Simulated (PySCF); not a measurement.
C₄H₆N₂, SMILES N(/C)=C(/C)C#N. Atoms are numbered in the order given.

```xyz
12

C      1.9052    -1.0732    -0.3568
N      1.1325     0.0944    -0.0350
C     -0.1352    -0.0048     0.0062
C     -0.9510    -1.2428    -0.2511
C     -0.8731     1.2005     0.3346
N     -1.5026     2.1381     0.5927
H      1.7340    -1.8924     0.3655
H      2.9755    -0.8279    -0.3484
H      1.6514    -1.4710    -1.3565
H     -2.0258    -1.0541    -0.1441
H     -0.7584    -1.6188    -1.2688
H     -0.6610    -2.0410     0.4510
```

Coordinates come from a PBE0-D3(BJ)/def2-SVP optimisation. The geometry has at least one imaginary mode, so it is a saddle point at that level. The structure was generated by enumeration; whether it is a known compound was not checked.

Vertical ionisation energy (IE) and electron affinity (EA) in eV. Rows of orbital energies are one-electron estimates. Where ΔSCF, EOM or ADC give a negative EA the extra electron is unbound and the value depends on the basis.

| level | IE | EA |
|---|---|---|
| −ε(HOMO), −ε(LUMO), ωB97X/def2-TZVP (PySCF) | 10.52 | -0.37 |
| −ε(HOMO), −ε(LUMO), PBE/def2-TZVP (PySCF) | (withheld) | (withheld) |

**Question.** What belongs in the gaps? (An estimate is asked for; the answer gives what the named calculation found.)

**Answer.** 
- −ε(HOMO), −ε(LUMO), PBE/def2-TZVP (PySCF), IE: 6.46
- −ε(HOMO), −ε(LUMO), PBE/def2-TZVP (PySCF), EA: 2.81
